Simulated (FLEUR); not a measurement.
FLEUR run on GaP (R3m, 2 atoms in the cell): self-consistent single point.

Method: PBE, all-electron FLAPW (FLEUR), scalar-relativistic valence.

```
CELL_PARAMETERS angstrom
      0.00000     2.73318     2.73318
      2.73318     0.00000     2.73318
      2.73318     2.73318     0.00000
ATOMIC_POSITIONS crystal
  Ga 0.00528 0.00528 0.00528
  P  0.25000 0.25000 0.25000
```

Reference input (self-consistent single point, DFT, PBE, all-electron FLAPW (FLEUR), scalar-relativistic valence): Kmax = 4.1 1/bohr; GmaxXC = 16.4 1/bohr; xcFunctional = pbe; jspins = 1; l_soc = F; mode = hist; fermiSmearingEnergy = 0.00073499 Htr; mesh (inpgen div1-3) = 4 4 4; inpgen gamma flag = true; Gmax = 16.4 1/bohr; numbands = 0; maxIterBroyd = 40. This run's input differs from it in these lines:

```diff
@@ -14,3 +14,3 @@
 &comp jspins=1 /
-&kpt div1=4 div2=4 div3=4 gamma=t /
+&kpt div1=5 div2=5 div3=5 /
 &end /
```

Output, abridged:

```
 Iteration:     1   Distance:       9.07704240 me/bohr^3
 Iteration:     2   Distance:       8.35161505 me/bohr^3
 Iteration:     3   Distance:       4.60553338 me/bohr^3
 Iteration:     4   Distance:       1.71384665 me/bohr^3
 Iteration:     5   Distance:       1.35209231 me/bohr^3
   [... 7 lines left out ...]
 Iteration:    13   Distance:       0.00023015 me/bohr^3
 Iteration:    14   Distance:       0.00005515 me/bohr^3
 Iteration:    15   Distance:       0.00005306 me/bohr^3
 Iteration:    16   Distance:       0.00000559 me/bohr^3
 Reset of history
 Run finished successfully
 Stop message:
   Structural relaxation: new displacements generated

[file out, last iteration]
             iter=     17
[...]
          total density-effective poten   -3.6307475473E+03
          total charge density-energy d   -9.8926646430E+01
 Updated energy parameters for spin:           1
[...]
 fermi energy and band-weighting factors:

[...]
FERMIE:
          first approx. to ef    (T=0)  :   0.206983 htr   (energy of the highest occ. eigenvalue)
          number of occ. states  (T=0)  :        171
          first approx. to seigv (T=0)  :  -3.154711 htr
          sum of weights of occ. states :   9.000000
          sum of semicore charge        :   0.000000 e
FERHIS:  Fermi-Energy by histogram:
          bandgap                     :   0.055522 htr
   [... lines left out ...]
          charge neutrality (T=0)     :   0.000000    (zero if the highest occ. eigenvalue is "entirely" occupied)
 Direct bandgap for spin            1 :    6.0901183512796442E-002  Htr
 ---->    free energy=                     -2286.2517321665 htr
   [... lines left out ...]
      extrapolation for T->0
 ---->    total electron energy=           -2286.2517321665 htr
 ***** TOTAL FORCES ON ATOMS *****
 TOTAL FORCE FOR ATOM TYPE=  1  X=  0.055   Y=  0.055   Z=  0.055
                       FX_TOT=-0.006269 FY_TOT=-0.006269 FZ_TOT=-0.006269
 TOTAL FORCE FOR ATOM TYPE=  2  X=  2.582   Y=  2.582   Z=  2.582
                       FX_TOT= 0.006293 FY_TOT= 0.006293 FZ_TOT= 0.006293
```

The run converged in 16 iterations. FLEUR gives forces in its relaxation mode, with a further iteration, so its stop message speaks of a relaxation. Against the reference run the free energy drops by 48.3 meV/atom, the largest force moves little (0.565 to 0.560 eV/Å) and the gap on the mesh hardly changes (1.505 to 1.511 eV).

The starting cell has typed, rounded lattice constants, without a prior relaxation at this level. Its lattice was rescaled by up to half a per cent. One atom was moved a little off its site on purpose. Values depend on the basis (sphere radii, cutoffs, local orbitals), which need not be converged.

Cost on one core of a shared machine: roughly 70 s.
